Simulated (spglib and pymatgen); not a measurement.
A powder of DyCdNi$_{4}$ is cubic.

Simulated powder pattern, Cu Kα, λ = 1.54184 Å (kinematic, ideal powder, no thermal factors, no anomalous dispersion; the 18 strongest lines at most, above 1 %, up to 2θ = 90°):

```
2θ (°)  I/Imax (%)
------  ----------
22.13          8.4
25.61          2.3
36.53           57
43.12          100
45.14           19
57.76          2.5
65.75           20
70.30           29
77.63           22
81.92          2.0
88.98          9.1
```

Problem. What lattice and cell parameters give these lines?

Solution. With 1/d² = (h² + k² + l²)/a², the values of sin²θ stand in the ratios 3 : 4 : 8 : 11 : 12 : 19 : 24 : 27 : 32 : 35 : 40. Centring F, a = 6.9577 Å, b = 6.9577 Å, c = 6.9577 Å, α = 90.00°, β = 90.00°, γ = 90.00°. Lines: 22.13° (111), 25.61° (200), 36.53° (220), 43.12° (311), 45.14° (222), 57.76° (331), 65.75° (422), 70.30° (511)+(333), 77.63° (440), 81.92° (531), 88.98° (620). The structure behind the pattern has space group F-43m (No. 216); the lines alone need not fix it.

Structure: Materials Project mp-1071811, relaxed with DFT. Analysis: spglib and pymatgen, 0.01 Å.
